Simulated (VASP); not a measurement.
# A VASP study of Ba2SeS (PBE + D3): structure first, properties next, part 5 of 5

What structure does Ba2SeS take at this level, and what are its properties? The cell is invented: it takes the structure of COD entry 9008600, BaS (space group 225 there), with some of its atoms replaced by other elements, volume scaled by an estimate. It may not be a known or stable phase. The atoms of the start are displaced at random from the sites of a R-3m cell.

VASP 6.6.1; PBE with D3; plane waves and PAW (Ba_sv, Se, S); invented cell.

So far, gap on the k-mesh (eV): step 2 (rough relaxation of the start cell) 1.96; step 3 (relaxing cell and atoms (PBE + D3)) 1.97; step 6 (total and projected DOS (PBE + D3)) 1.97.

**8. Zone-centre phonons (PBE + D3)**

Zone-centre modes test whether the atoms sit at a minimum within this cell. IBRION = 6 takes the force constants from differences of forces between displaced cells, so the forces must be tight.

File INCAR:

```
SYSTEM = Ba2SeS
PREC = Accurate
ENCUT = 400
EDIFF = 1E-08
NELM = 100
ISMEAR = 0
SIGMA = 0.05
LREAL = .FALSE.
ALGO = Normal
GGA = PE
IVDW = 11
NBANDS = 22
LORBIT = 11
LWAVE = .FALSE.
LCHARG = .FALSE.
KPAR = 2
IBRION = 6
NFREE = 2
POTIM = 0.015
ISIF = 2
NSW = 1
```

File POSCAR:

```
Ba2SeS
1.0
    2.3023317400      1.3292518500      7.5354216200
   -2.3023317400      1.3292518500      7.5354216200
    0.0000000000     -2.6585036900      7.5354216200
Ba Se S
2 1 1
Direct
    0.7527891900      0.7527891900      0.7527891900
    0.2472108100      0.2472108100      0.2472108100
    0.0000000000      0.0000000000      0.0000000000
    0.5000000000      0.5000000000      0.5000000000
```

File KPOINTS:

```
Automatic mesh
0
Gamma
6 6 6
0 0 0
```

The projector-augmented-wave data sets are Ba_sv, Se and S (PBE family, release 64).

The run is started by

```console
$ mpirun -np 2 vasp_std
```

Output:

```text
[... set-up lines as in an earlier step ...]
 entering main loop
       N       E                     dE             d eps       ncg     rms          rms(c)
[... 13 cycles as in an earlier step ...]
DAV:  14    -0.196684946651E+02   -0.36264E-06   -0.93766E-07  1768   0.497E-03    0.449E-03
DAV:  15    -0.196684949048E+02   -0.23973E-06   -0.38102E-07  1762   0.314E-03    0.125E-03
DAV:  16    -0.196684948492E+02    0.55672E-07   -0.11539E-07  1678   0.163E-03    0.395E-04
DAV:  17    -0.196684948356E+02    0.13534E-07   -0.12101E-08  1272   0.636E-04    0.260E-04
DAV:  18    -0.196684948354E+02    0.27421E-09   -0.17146E-09  1214   0.242E-04
   1 F= -.20322123E+02 E0= -.20322123E+02  d E =-.176239E-13
 Found     6 degrees of freedom:
 Finite differences POTIM= 0.01500 DOF=   6
 bond charge predicted
       N       E                     dE             d eps       ncg     rms          rms(c)
DAV:   1    -0.196676561061E+02    0.83873E-03   -0.31057E-01  5000   0.271E+00    0.114E-01
DAV:   2    -0.196682124737E+02   -0.55637E-03   -0.70864E-03  6240   0.473E-01    0.477E-02
DAV:   3    -0.196682298413E+02   -0.17368E-04   -0.26591E-04  7870   0.655E-02    0.223E-02
DAV:   4    -0.196682304488E+02   -0.60745E-06   -0.91975E-06  6218   0.198E-02    0.668E-03
DAV:   5    -0.196682309886E+02   -0.53978E-06   -0.12235E-06  6326   0.715E-03    0.198E-03
DAV:   6    -0.196682309612E+02    0.27340E-07   -0.11941E-07  6242   0.229E-03    0.103E-03
DAV:   7    -0.196682309454E+02    0.15853E-07   -0.27587E-08  5954   0.944E-04    0.211E-04
DAV:   8    -0.196682309434E+02    0.19515E-08   -0.20277E-09  4372   0.300E-04
   2 F= -.20321865E+02 E0= -.20321865E+02  d E =-.111941E-11
[... from here on, the cycles between the ionic steps are left out ...]
   3 F= -.20321865E+02 E0= -.20321865E+02  d E =-.189609E-11
   4 F= -.20321608E+02 E0= -.20321608E+02  d E =-.180564E-10
   5 F= -.20321479E+02 E0= -.20321479E+02  d E =-.587701E-13
   6 F= -.20321818E+02 E0= -.20321818E+02  d E =-.257264E-11
   7 F= -.20321818E+02 E0= -.20321818E+02  d E =-.258083E-11
   8 F= -.20321668E+02 E0= -.20321668E+02  d E =-.409307E-11
   9 F= -.20321668E+02 E0= -.20321668E+02  d E =-.409346E-11
  10 F= -.20321843E+02 E0= -.20321843E+02  d E =-.252530E-11
  11 F= -.20321843E+02 E0= -.20321843E+02  d E =-.252464E-11
  12 F= -.20321718E+02 E0= -.20321718E+02  d E =-.365380E-11
 Finite differences progress:
  Degree of freedom:   6/  6
  Displacement:        1/  2
  Total:              11/ 12
 bond charge predicted
       N       E                     dE             d eps       ncg     rms          rms(c)
DAV:   1    -0.196656519498E+02    0.24326E-02   -0.10034E+00  1532   0.352E+00    0.502E-01
DAV:   2    -0.196684519192E+02   -0.28000E-02   -0.36414E-02  1792   0.893E-01    0.197E-01
DAV:   3    -0.196682116372E+02    0.24028E-03   -0.69282E-04  1800   0.165E-01    0.135E-01
DAV:   4    -0.196680798685E+02    0.13177E-03   -0.80870E-04  1862   0.171E-01    0.577E-02
DAV:   5    -0.196680851725E+02   -0.53040E-05   -0.13651E-04  1606   0.598E-02    0.130E-02
DAV:   6    -0.196680841274E+02    0.10452E-05   -0.11070E-05  1788   0.154E-02    0.298E-03
DAV:   7    -0.196680844183E+02   -0.29098E-06   -0.14422E-06  1738   0.635E-03    0.309E-03
DAV:   8    -0.196680845139E+02   -0.95550E-07   -0.19364E-07  1774   0.266E-03    0.128E-03
DAV:   9    -0.196680845111E+02    0.27821E-08   -0.54280E-08  1446   0.115E-03
  13 F= -.20321718E+02 E0= -.20321718E+02  d E =-.362656E-11
 Finite differences progress:
  Degree of freedom:   6/  6
  Displacement:        2/  2
  Total:              12/ 12
```

Wall time 41 min (2 MPI ranks of Intel Xeon Platinum 8488C (Sapphire Rapids), shared host); peak memory 1.2 GiB; 83 min of CPU time.

From OUTCAR (step 8):

```text
   NELECT =      32.0000    total number of electrons

 Edisp (eV)   -0.65363

 E-fermi :   1.5476

 k-point     1 :       0.0000    0.0000    0.0000
  band No.  band energies     occupation
    ...
     12       0.1791      2.00000
     13       0.1791      2.00000
     14       1.2845      2.00000
     15       1.3349      2.00000
     16       1.3349      2.00000
     17       4.5492      0.00000
     18       4.9792      0.00000
     19       4.9823      0.00000
     20       4.9823      0.00000
     21       5.8573      0.00000
    ...

 Edisp (eV)   -0.65363

  Total       0.01823     0.01823    -0.00593     0.00000    -0.00000     0.00000
  in kB       0.21107     0.21107    -0.06864     0.00000    -0.00000     0.00000
  external pressure =        0.12 kB  Pullay stress =        0.00 kB

 POSITION                                       TOTAL-FORCE (eV/Angst)
 -----------------------------------------------------------------------------------
      0.00000      0.00000     17.01775         0.000000     -0.000000     -0.009494
      0.00000      0.00000      5.58851         0.000000     -0.000000     -0.017543
      0.00000      0.00000      0.00000         0.000000     -0.000000     -0.026815
      0.00000      0.00000     11.28813         0.000000      0.000000      0.053853
 -----------------------------------------------------------------------------------
    total drift:                                0.000000     -0.000000      0.000071

  FREE ENERGIE OF THE ION-ELECTRON SYSTEM (eV)
  ---------------------------------------------------
  free  energy   TOTEN  =       -20.3217176983 eV

  energy  without entropy=      -20.3217176983  energy(sigma->0) =      -20.32171770

 Eigenvectors and eigenvalues of the dynamical matrix
 ----------------------------------------------------

   1 f  =    5.626627 THz    35.353138 2PiTHz  187.684065 cm-1    23.269848 meV
             X         Y         Z           dx          dy          dz
      0.000000  0.000000 17.017752    -0.000000   -0.000000   -0.071078
      0.000000  0.000000  5.588513    -0.000000   -0.000000   -0.071078
      0.000000  0.000000  0.000000    -0.000000   -0.000000   -0.394362
      0.000000  0.000000 11.303132     0.000000    0.000000    0.913441

   2 f  =    4.542690 THz    28.542563 2PiTHz  151.527827 cm-1    18.787048 meV
             X         Y         Z           dx          dy          dz
      0.000000  0.000000 17.017752    -0.171950   -0.000000   -0.000000
      0.000000  0.000000  5.588513    -0.171950   -0.000000    0.000000
      0.000000  0.000000  0.000000    -0.156342   -0.000000   -0.000000
      0.000000  0.000000 11.303132     0.957300    0.000000   -0.000000

   3 f  =    4.542690 THz    28.542563 2PiTHz  151.527826 cm-1    18.787048 meV
             X         Y         Z           dx          dy          dz
      0.000000  0.000000 17.017752     0.000000   -0.171950    0.000000
      0.000000  0.000000  5.588513     0.000000   -0.171950    0.000000
      0.000000  0.000000  0.000000     0.000000   -0.156342    0.000000
      0.000000  0.000000 11.303132    -0.000000    0.957300   -0.000000

   4 f  =    3.836736 THz    24.106925 2PiTHz  127.979746 cm-1    15.867459 meV
             X         Y         Z           dx          dy          dz
      0.000000  0.000000 17.017752     0.000000    0.000000    0.707107
      0.000000  0.000000  5.588513     0.000000   -0.000000   -0.707107
      0.000000  0.000000  0.000000     0.000000    0.000000   -0.000000
      0.000000  0.000000 11.303132    -0.000000    0.000000   -0.000000

   5 f  =    3.441607 THz    21.624257 2PiTHz  114.799668 cm-1    14.233338 meV
             X         Y         Z           dx          dy          dz
      0.000000  0.000000 17.017752     0.000000    0.000000    0.372665
      0.000000  0.000000  5.588513     0.000000    0.000000    0.372665
      0.000000  0.000000  0.000000     0.000000   -0.000000   -0.799810
      0.000000  0.000000 11.303132    -0.000000    0.000000   -0.287307

   6 f  =    3.196781 THz    20.085970 2PiTHz  106.633148 cm-1    13.220819 meV
             X         Y         Z           dx          dy          dz
      0.000000  0.000000 17.017752     0.338123    0.000000    0.000000
      0.000000  0.000000  5.588513     0.338123    0.000000   -0.000000
      0.000000  0.000000  0.000000    -0.877990   -0.000000   -0.000000
      0.000000  0.000000 11.303132    -0.021922   -0.000000   -0.000000

   7 f  =    3.196781 THz    20.085970 2PiTHz  106.633148 cm-1    13.220819 meV
             X         Y         Z           dx          dy          dz
      0.000000  0.000000 17.017752    -0.000000    0.338123   -0.000000
      0.000000  0.000000  5.588513    -0.000000    0.338123   -0.000000
      0.000000  0.000000  0.000000     0.000000   -0.877990    0.000000
      0.000000  0.000000 11.303132     0.000000   -0.021922    0.000000

   8 f  =    2.139170 THz    13.440799 2PiTHz   71.355019 cm-1     8.846891 meV
             X         Y         Z           dx          dy          dz
      0.000000  0.000000 17.017752     0.707107   -0.000000    0.000000
      0.000000  0.000000  5.588513    -0.707107    0.000000   -0.000000
      0.000000  0.000000  0.000000    -0.000000   -0.000000   -0.000000
      0.000000  0.000000 11.303132    -0.000000   -0.000000   -0.000000

   9 f  =    2.139170 THz    13.440799 2PiTHz   71.355018 cm-1     8.846891 meV
             X         Y         Z           dx          dy          dz
      0.000000  0.000000 17.017752    -0.000000   -0.707107    0.000000
      0.000000  0.000000  5.588513     0.000000    0.707107   -0.000000
      0.000000  0.000000  0.000000    -0.000000    0.000000    0.000000
      0.000000  0.000000 11.303132    -0.000000    0.000000    0.000000

  10 f/i=    0.000422 THz     0.002650 2PiTHz    0.014070 cm-1     0.001745 meV
             X         Y         Z           dx          dy          dz
      0.000000  0.000000 17.017752     0.205291    0.560323    0.000000
      0.000000  0.000000  5.588513     0.205291    0.560323    0.000000
      0.000000  0.000000  0.000000     0.155643    0.424814    0.000000
      0.000000  0.000000 11.303132     0.099167    0.270668    0.000000

  11 f/i=    0.000422 THz     0.002650 2PiTHz    0.014070 cm-1     0.001745 meV
             X         Y         Z           dx          dy          dz
      0.000000  0.000000 17.017752    -0.560323    0.205291   -0.000000
      0.000000  0.000000  5.588513    -0.560323    0.205291   -0.000000
      0.000000  0.000000  0.000000    -0.424814    0.155643   -0.000000
      0.000000  0.000000 11.303132    -0.270668    0.099167   -0.000000

  12 f/i=    0.000683 THz     0.004291 2PiTHz    0.022780 cm-1     0.002824 meV
             X         Y         Z           dx          dy          dz
      0.000000  0.000000 17.017752    -0.000000   -0.000000    0.596715
      0.000000  0.000000  5.588513    -0.000000   -0.000000    0.596715
      0.000000  0.000000  0.000000    -0.000000   -0.000000    0.452529
      0.000000  0.000000 11.303132    -0.000000   -0.000000    0.288236

 ELASTIC MODULI CONTR FROM IONIC RELAXATION (kBar)
 Direction    XX          YY          ZZ          XY          YZ          ZX
 --------------------------------------------------------------------------------
 XX          -1.8611      1.7844     -0.2156      0.0000     -0.7093      0.0000
 YY           1.7844     -1.8611     -0.2156     -0.0000      0.7093     -0.0000
 ZZ          -0.2156     -0.2156     -1.2120     -0.0000     -0.0000     -0.0000
 XY           0.0000     -0.0000     -0.0000     -1.8228      0.0000     -0.7093
 YZ          -0.7093      0.7093     -0.0000      0.0000     -0.2760      0.0000
 ZX           0.0000     -0.0000     -0.0000     -0.7093      0.0000     -0.2760
 --------------------------------------------------------------------------------

[... 8 parts as in an earlier step ...]

[... 9 further parts left out ...]
```

The last energy, forces, stress and levels in OUTCAR belong to the last displaced cell, not to the cell of POSCAR.

This step gave:

| Item | Value |
| --- | --- |
| pressure of the cell | 0.01092 GPa |
| largest force of the cell | 0.004277 eV/Å |

Transverse limit, no LO-TO splitting. Modes at Γ, with each element's share of the kinetic energy:

```
mode  frequency (cm⁻¹)  symmetry  Ba %  Se %  S %
   1               0.0  acoustic    71    20    8
   2               0.0  acoustic    71    20    8
   3               0.0  acoustic    71    20    8
   4              71.4        Eg   100     0    0
   5              71.4        Eg   100     0    0
   6             106.6        Eu    23    77    0
   7             106.6        Eu    23    77    0
   8             114.8       A2u    28    64    8
   9             128.0       A1g   100     0    0
  10             151.5        Eu     6     2   92
  11             151.5        Eu     6     2   92
  12             187.7       A2u     1    16   83
```

Displacements in mode 5 (71.4 cm⁻¹), the largest set to 1:
```
Ba1  1.00  0.00  0.00
Ba2 -1.00  0.00  0.00
Se3  0.00  0.00  0.00
S4   0.00  0.00  0.00
```

Displacements in mode 12 (187.7 cm⁻¹), the largest set to 1:
```
Ba1  0.00  0.00 -0.04
Ba2  0.00  0.00 -0.04
Se3  0.00  0.00 -0.28
S4   0.00  0.00  1.00
```

The three acoustic modes come out at zero, and all others are real. By the characters of their eigenvectors the optical modes sort into (cm⁻¹) Raman active: Eg 71, A1g 128; infrared active: Eu 107, A2u 115, Eu 152, A2u 188. With a centre of inversion no mode is active in both.

**9. Elastic tensor by finite strains (PBE + D3)**

IBRION = 6 with ISIF = 3 strains the cell both ways at fixed fractional positions, and adds the ions' share afterwards from the force constants. Stress converges slowly with the basis, so the cutoff is raised.

INCAR, as its differences from that of step 8:

```diff
@@ -2,4 +2,4 @@
 PREC = Accurate
-ENCUT = 400
-EDIFF = 1E-08
+ENCUT = 500
+EDIFF = 1E-07
 NELM = 100
@@ -19,3 +19,3 @@
 POTIM = 0.015
-ISIF = 2
+ISIF = 3
 NSW = 1
```

POSCAR is that of step 8.

KPOINTS is that of step 8.

The run is started by

```console
$ mpirun -np 2 vasp_std
```

Output:

```text
[... set-up lines as in an earlier step ...]
 entering main loop
       N       E                     dE             d eps       ncg     rms          rms(c)
DAV:   1     0.204878140066E+03    0.20488E+03   -0.13328E+04  1408   0.121E+03
DAV:   2    -0.575521668445E+01   -0.21063E+03   -0.19920E+03  1964   0.227E+02
DAV:   3    -0.199855249700E+02   -0.14230E+02   -0.14136E+02  1874   0.634E+01
DAV:   4    -0.204377009609E+02   -0.45218E+00   -0.45176E+00  2230   0.997E+00
[...]
DAV:  14    -0.196695295734E+02   -0.45147E-06   -0.14468E-06  1774   0.635E-03    0.589E-03
DAV:  15    -0.196695297308E+02   -0.15738E-06   -0.14268E-07  1500   0.191E-03    0.273E-03
DAV:  16    -0.196695296911E+02    0.39639E-07   -0.12213E-07  1418   0.179E-03
   1 F= -.20323158E+02 E0= -.20323158E+02  d E =-.207794E-11
 Found     6 degrees of freedom:
 Adding 6 more for cell shape distortion
 Finite differences POTIM= 0.01500 DOF=  12
[...]
N       E                     dE             d eps       ncg     rms          rms(c)
DAV:   1    -0.197209514234E+02   -0.51422E-01   -0.21035E+00  3004   0.819E+00    0.114E+00
DAV:   2    -0.196876911484E+02    0.33260E-01   -0.66441E-02  3906   0.144E+00    0.519E-01
DAV:   3    -0.196754851469E+02    0.12206E-01   -0.31466E-02  3508   0.103E+00    0.249E-01
DAV:   4    -0.196755204667E+02   -0.35320E-04   -0.19421E-03  4858   0.194E-01    0.140E-01
[...]
DAV:   9    -0.196755482615E+02   -0.15728E-06   -0.33593E-08  2600   0.138E-03    0.106E-03
DAV:  10    -0.196755484716E+02   -0.21011E-06   -0.78682E-08  2566   0.185E-03    0.262E-04
DAV:  11    -0.196755484783E+02   -0.67089E-08   -0.12405E-08  2402   0.771E-04
   2 F= -.20316963E+02 E0= -.20316963E+02  d E =-.404046E-17
 Finite differences progress:
  Degree of freedom:   1/ 12
  Displacement:        1/  2
  Total:               1/ 24
[...]
N       E                     dE             d eps       ncg     rms          rms(c)
DAV:   1    -0.198314856372E+02   -0.15594E+00   -0.71154E+00  3022   0.154E+01    0.246E+00
DAV:   2    -0.196960434574E+02    0.13544E+00   -0.25441E-01  3954   0.282E+00    0.104E+00
DAV:   3    -0.196490448229E+02    0.46999E-01   -0.11441E-01  3452   0.195E+00    0.537E-01
DAV:   4    -0.196490997388E+02   -0.54916E-04   -0.91343E-03  4850   0.435E-01    0.284E-01
DAV:   5    -0.196492325990E+02   -0.13286E-03   -0.21067E-03  3710   0.262E-01    0.627E-02
DAV:   6    -0.196492929604E+02   -0.60361E-04   -0.20729E-04  4820   0.603E-02    0.287E-02
DAV:   7    -0.196493156866E+02   -0.22726E-04   -0.21839E-05  3698   0.374E-02    0.821E-03
DAV:   8    -0.196493167948E+02   -0.11082E-05   -0.25883E-06  4290   0.960E-03    0.351E-03
DAV:   9    -0.196493168219E+02   -0.27103E-07   -0.29386E-07  3688   0.403E-03
 soft stop encountered!  aborting job ...
   3 F= -.20315933E+02 E0= -.20315933E+02  d E =-.667351E-16
 Finite differences progress:
  Degree of freedom:   1/ 12
  Displacement:        2/  2
  Total:               2/ 24
 deleting file STOPCAR
```

Wall time 12 min (2 MPI ranks); peak memory 1.4 GiB.

The run was stopped at its time limit, by a STOPCAR file.

More ranks or a longer limit might have been enough; this was not tried.

**10. Results**

| Property | Result |
| --- | --- |
| relaxed volume | 34.60 Å³/atom |
| relaxed conventional cell a, b, c | 4.605, 4.605, 22.606 Å; angles 90.0, 90.0, 120.0° |
| space group after relaxing, within 0.02 Å (lengths above averaged to it) | R-3m (No. 166) |
| band gap | 1.97 eV, indirect (least direct gap of that run 2.17 eV) |
| gap among the points of the DOS mesh alone, an upper bound | 1.97 eV |
| shallowest level of the frozen cores | Se3 3d, 45.2 eV deep |
| highest zone-centre mode | 188 cm⁻¹ |

With PBE + D3, Ba2SeS relaxes to 34.60 Å³/atom in space group R-3m and has an indirect gap of 1.97 eV. Not obtained: elastic tensor by finite strains (PBE + D3), because the run hit its time limit. Bands along the symmetry lines (PBE + D3): The path shows an indirect gap of 1.97 eV (valence top at Γ, conduction bottom at F). The least direct gap is 2.17 eV. Zone-centre phonons (PBE + D3): The highest mode in this list at Γ, 187.7 cm⁻¹, is mostly motion of S (83 % of the kinetic energy). Spin-orbit coupling is left out, and with elements this heavy it would split and shift bands near the edges, and it can change the kind of a small gap. Modes at Γ alone can't show that the crystal is stable at other wave vectors, and the LO-TO splitting is not included. No search among competing phases was made. All values are for a static lattice at zero temperature.

[Lines on the potential files, build, host, timing and source positions are cut from VASP's logs without a mark.]

[Logs are printed without paths, hosts, clocks, repeated set-up lines and the standing remarks that a program may print on its own settings, such as how far it seeks lower states.]

[Hosts, paths, dates, database ids (printed as entryN), source tags and the programs' standing remarks are cut or masked in the printed files.]

[A measured line is paired with the nearest computed mode of its activity, which favours agreement.]

[In band tables of VASP the shares of atoms and orbitals are scaled to a sum of 1 inside the atoms' spheres.]
